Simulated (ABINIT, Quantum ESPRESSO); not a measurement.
A Quantum ESPRESSO input for a self-consistent single point of TlGeF₃ (P1, 5 atoms in the cell) (DFT, LDA (PZ), plane waves, GBRV 1.5 ultrasoft (LDA) pseudopotentials):

```fortran
&CONTROL
 calculation = 'scf',
 prefix = 'TlGeF3',
 outdir = './work',
 pseudo_dir = './',
 tprnfor = .true.,
 tstress = .true.,
/
&SYSTEM
 ibrav = 0,
 nat = 5,
 ntyp = 3,
 ecutwfc = 50,
 ecutrho = 250,
 occupations = 'fixed',
 nbnd = 30,
/
&ELECTRONS
 conv_thr = 1.0d-10,
 mixing_beta = 0.4,
/
ATOMIC_SPECIES
Tl   204.3800  tl_lda_v1.2.uspp.F.UPF
Ge    72.6300  ge_lda_v1.4.uspp.F.UPF
F     18.9984  f_lda_v1.4.uspp.F.UPF
ATOMIC_POSITIONS {bohr}
Tl    0.2529942776   -1.6518675438    8.5041849203
Ge    4.2631915219    3.5844511272    4.2532625104
F     7.9073474598    3.8333156148    5.0451309727
F     3.7978098550    3.1039551781    8.1989766512
F     3.8233344818    7.0693527102    4.8411477369
K_POINTS {automatic}
4 4 4  0 0 0
CELL_PARAMETERS {angstrom}
   4.7203700000     0.0000000000     0.0000000000
  -0.0306060000     4.7316810000     0.0000000000
  -0.3246990000    -1.0005390000     4.7445510000
```

Q: Translate this input to ABINIT.

A: This is the input that was run; spellings and numerical settings could be chosen otherwise.

```
# TlGeF3, JTH v2.0 LDA PAW
pp_dirpath "./"
pseudos "Tl.LDA_PW-JTH.xml, Ge.LDA_PW-JTH.xml, F.LDA_PW-JTH.xml"
acell 3*1.0
rprim
         8.9202065069    0.0000000000    0.0000000000
        -0.0578369578    8.9415811991    0.0000000000
        -0.6135921829   -1.8907446870    8.9659019743
natom 5
ntypat 3
znucl 81 32 9
typat 1 2 3 3 3
xcart
         0.1338788062   -0.8741306596    4.5002208572
         2.2559837991    1.8968098501    2.2507295925
         4.1843880744    2.0285032656    2.6697683368
         2.0097144266    1.6425423439    4.3387115966
         2.0232214774    3.7409403501    2.5618250570
      Angstrom
ecut 24
pawecutdg 48
pawovlp -1
ixc 7
occopt 1
nband 27
kptopt 1
ngkpt 4 4 4
nshiftk 1
shiftk 0 0 0
nstep 60
tolvrs 1.0e-10
diemac 9
prtwf 0
prtden 0
enunit 2
```

Basis settings and potentials, where a program has them, do not carry over. This input uses DFT, LDA (PW92), plane waves, PAW (JTH v2.0 LDA PAW). LDA parametrisations can differ slightly between programs.

The starting cell comes from a database of computed structures (which also holds hypothetical and non-ambient phases and stackings), without a prior relaxation at this level. Its atoms were displaced at random from the sites of space group no. 1.
